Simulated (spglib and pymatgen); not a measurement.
## AlWO₄ in Cmmm

Space group Cmmm (No. 65); a = 6.343 Å, b = 6.643 Å, c = 2.822 Å, α = β = γ = 90.00°

```csv
atom,site,symmetry,x,y,z
Al,2b,mmm,0.0000,0.5000,0.0000
W,2d,mmm,0.5000,0.5000,0.5000
O,4h,2mm,0.1983,0.5000,0.5000
O,4i,m2m,0.0000,0.2153,0.0000
```

Problem. How many optical modes are there at Γ, of which symmetry, and which show in IR and Raman spectra?

Solution. Point group mmm, 6 atoms in the primitive cell, 18 modes. Γ = 2Ag + 2B1g + B2g + B3g + 4B1u + 4B2u + 4B3u. Acoustic: B1u + B2u + B3u. IR active: 3B1u + 3B2u + 3B3u. Raman active: 2Ag + 2B1g + B2g + B3g. Silent: none. (Labels as in phonopy's character tables, standard setting.)

Problem. Which tensor components does the point group allow?

Solution. 
| Property | Result |
|---|---|
| Point group | mmm |
| Centre of inversion | yes |
| Chiral (Sohncke) group | no |
| Spontaneous polarisation | forbidden |
| Dielectric tensor | 3 independent; non-zero ε11, ε22, ε33 |
| Piezoelectric tensor | all zero |
| Elastic tensor | 9 independent; non-zero C11, C12, C13, C22, C23, C33, C44, C55, C66 |

(Cartesian frame: a along x, b in the xy plane; Voigt indices.)

Structure: Materials Project mp-1182867, relaxed with DFT. Worked out with spglib and pymatgen to 0.01 Å.
